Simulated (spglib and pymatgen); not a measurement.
```cif
data_Be6Ir2
_chemical_formula_sum 'Be6 Ir2'
_space_group_name_H-M_alt 'I4/mmm'
_space_group_IT_number 139
_space_group_name_Hall '-I 4 2'
_cell_length_a 3.26322
_cell_length_b 3.26322
_cell_length_c 7.25114
_cell_angle_alpha 90.000
_cell_angle_beta 90.000
_cell_angle_gamma 90.000
loop_
_atom_site_label
_atom_site_type_symbol
_atom_site_symmetry_multiplicity
_atom_site_Wyckoff_symbol
_atom_site_fract_x
_atom_site_fract_y
_atom_site_fract_z
_atom_site_occupancy
Be1 Be 4 d 0.00000 0.50000 0.25000 1
Be2 Be 2 b 0.00000 0.00000 0.50000 1
Ir1 Ir 2 a 0.00000 0.00000 0.00000 1
```

Task: Describe the stacking of atomic layers parallel to (100) and the surface mesh of an ideal cut.

Result: Surface mesh 3.263 Å × 7.251 Å, angle 90.0°, area 23.66 Å². The stacking repeats (up to a lateral shift) every 1.632 Å. Layers (atoms within 0.1 Å grouped), per mesh:

```tsv
layer	height (Å)	atoms	gap to next (Å)
1	0.00	Be3 Ir	1.63
```

Coordinates from mp-862714 of the Materials Project (computed, not measured). Analysis: spglib and pymatgen, 0.01 Å.
